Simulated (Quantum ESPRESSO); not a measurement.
Field gradients of Rb3ScI6 from PBE PAW (JTH datasets; density from pw.x of a modified build of Quantum ESPRESSO, gradients reconstructed from it by a script). The input of pw.x:

```
&CONTROL
  calculation = 'scf'
  prefix = 'x'
  pseudo_dir = './pseudo'
  outdir = './out'
  tprnfor = .true.
/
&SYSTEM
  ibrav = 0
  nat = 10
  ntyp = 3
  ecutwfc = 40
  ecutrho = 160
  occupations = 'fixed'
  nbnd = 44
/
&ELECTRONS
  conv_thr = 1e-11
/
ATOMIC_SPECIES
Rb 85.468 Rb.GGA_PBE-JTH.UPF
Sc 44.956 Sc.GGA_PBE-JTH.UPF
I 126.904 I.GGA_PBE-JTH.UPF
CELL_PARAMETERS angstrom
    0.000000000000     6.364160000000     6.364160000000
    6.364160000000     0.000000000000     6.364160000000
    6.364160000000     6.364160000000     0.000000000000
ATOMIC_POSITIONS crystal
Rb     0.750000000000     0.750000000000     0.750000000000
Rb     0.250000000000     0.250000000000     0.250000000000
Rb     0.500000000000     0.500000000000     0.500000000000
Sc     0.000000000000     0.000000000000    -0.000000000000
I      0.772800000000     0.227200000000     0.227200000000
I      0.227200000000     0.772800000000     0.772800000000
I      0.227200000000     0.772800000000     0.227200000000
I      0.772800000000     0.227200000000     0.772800000000
I      0.227200000000     0.227200000000     0.772800000000
I      0.772800000000     0.772800000000     0.227200000000
K_POINTS automatic
3 3 3 0 0 0
```
The cell comes from the Materials Project (a computed structure). It is Rb3ScI6 in Fm-3m; whether this form has been observed was not checked. Stability against distortions was not tested. The run has no spin polarisation.

Vzz is the sum of three terms, each taken along its main axis: the smooth valence density, the ions (nucleus and frozen core) with the augmentation charges of all other spheres, and the all-electron minus smooth density in the atom's own sphere. The split hangs on the datasets.  Cores are frozen. I had no test against all-electron runs. Spin–orbit coupling is left out, a limit on I.

| site | smooth valence density | ions and other spheres | own sphere | Vzz (a.u.) |
|---|---|---|---|---|
| I (atoms 5, 6, 7, 8, 9, 10) | -0.125 | 0.146 | ___ | ___ |

Some entries are withheld; supply them.


- I (atoms 5, 6, 7, 8, 9, 10), own sphere: 1.929
- I (atoms 5, 6, 7, 8, 9, 10), Vzz (a.u.): 1.950
